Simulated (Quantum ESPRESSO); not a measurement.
A self-consistent single point of a (001) slab of KBr (cut from a parent of space group no. 225; 4 atoms in the cell) with Quantum ESPRESSO.

Method: PBE, GBRV 1.5 ultrasoft (PBE) pseudopotentials (plane waves; Quantum ESPRESSO).

```xyz
4
Lattice="4.6436 0.0000 0.0000 -4.6436 4.6436 0.0000 0.0000 0.0000 17.2835" Properties=species:S:1:pos:R:3 pbc="T T T"
Br    -2.3218     2.3218    10.2835
Br     0.0000     0.0000     7.0000
K      0.0000     0.0000    10.2835
K     -2.3218     2.3218     7.0000
```

Reference input (self-consistent single point, DFT, PBE, plane waves, GBRV 1.5 ultrasoft (PBE) pseudopotentials): ecutwfc = 40 Ry; ecutrho = 200 Ry; occupations = smearing; smearing = fd; degauss = 0.000734986 Ry; mixing_mode = local-TF; potentials = {Br: br_pbe_v1.4.uspp.F.UPF, K: k_pbe_v1.4.uspp.F.UPF}; K_POINTS = automatic 3 3 1 0 0 0; conv_thr = 1e-09 Ry; mixing_beta = 0.2. This run's input differs from it in these lines:

```diff
@@ -32,3 +32,3 @@
 K_POINTS automatic
-3 3 1  0 0 0
+19 19 1  0 0 0
 CELL_PARAMETERS angstrom
```

Log, with long lists cut:

```
     Self-consistent Calculation

     iteration #  1     ecut=    40.00 Ry     beta= 0.20

---- Real-time Memory Report at c_bands before calling an iterative solver
           434 MiB given to the printing process from OS
           267 MiB allocation reported by mallinfo(arena+hblkhd)
------------------

     Threshold (ethr) on eigenvalues was too large:
     Diagonalizing with lowered threshold

---- Real-time Memory Report at c_bands before calling an iterative solver
           627 MiB given to the printing process from OS
           293 MiB allocation reported by mallinfo(arena+hblkhd)
------------------

   [... lines left out ...]
           691 MiB given to the printing process from OS
           341 MiB allocation reported by mallinfo(arena+hblkhd)
------------------

     negative rho (up, down):  6.187E-05 0.000E+00

     total energy              =    -208.16997581 Ry
     estimated scf accuracy    <          1.6E-09 Ry

     iteration # 19     ecut=    40.00 Ry     beta= 0.20

---- Real-time Memory Report at c_bands before calling an iterative solver
           692 MiB given to the printing process from OS
           341 MiB allocation reported by mallinfo(arena+hblkhd)
------------------

     negative rho (up, down):  6.266E-05 0.000E+00
     End of self-consistent calculation

     the Fermi energy is    -0.2383 ev

!    total energy              =    -208.16997578 Ry
     estimated scf accuracy    <          2.3E-10 Ry
     smearing contrib. (-TS)   =       0.00000000 Ry
     internal energy E=F+TS    =    -208.16997578 Ry

     convergence has been achieved in  19 iterations

     negative rho (up, down):  6.266E-05 0.000E+00

     Forces acting on atoms (cartesian axes, Ry/au):

     atom    1 type  1   force =     0.00000000    0.00000000    0.00382876
     atom    2 type  1   force =     0.00000000    0.00000000   -0.00382876
     atom    3 type  2   force =     0.00000000    0.00000000   -0.00108634
     atom    4 type  2   force =     0.00000000    0.00000000    0.00108634

     Total force =     0.005628     Total SCF correction =     0.000023

     negative rho (up, down):  6.266E-05 0.000E+00
          total   stress  (Ry/bohr**3)                   (kbar)     P=       -1.56
  -0.00001179   0.00000000   0.00000000           -1.73        0.00        0.00
   0.00000000  -0.00001179   0.00000000            0.00       -1.73        0.00
   0.00000000   0.00000000  -0.00000828            0.00        0.00       -1.22

   JOB DONE.
```

The run converged in 19 iterations. Against the reference run the free energy drops by 1.2 meV/atom, the largest force stays at 0.098 eV/Å and the gap on the mesh moves little (4.378 to 4.380 eV). The full log also holds: “c_bands:  1 eigenvalues not converged”.

The starting cell has typed, rounded lattice constants, without a prior relaxation at this level. The slab is cut from that crystal, and its faces are unrelaxed. Its lattice was rescaled by up to half a per cent. Spin polarisation is off, though cut faces can carry moments; a gap of a slab can lie between surface states.

Cost on one core of a shared machine: roughly 9 min.
